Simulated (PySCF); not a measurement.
Precursor series Sc Br-H. Isolated molecules, 0 K electronic values unless said otherwise.

Method: TPSSh-D3(BJ)/def2-TZVP // BP86-D3(BJ)/def2-SVP in PySCF 2.14.0. 

| species | charge on the central atom (Mulliken) (e) | HOMO–LUMO gap (eV) | HOMO (eV) |
|---|---|---|---|
| 0 of 3 Br replaced by H ([Sc(Br)3]) | 1.09 | 4.20 | ? |
| 1 of 3 Br replaced by H ([Sc(Br)2(H)]) | 0.96 | 4.15 | -7.66 |
| 3 of 3 Br replaced by H | ? | 4.01 | -6.94 |

Problem. What belongs in the gaps?

Solution. 
- 0 of 3 Br replaced by H ([Sc(Br)3]), HOMO (eV): -7.93
- 3 of 3 Br replaced by H, charge on the central atom (Mulliken) (e): 0.66
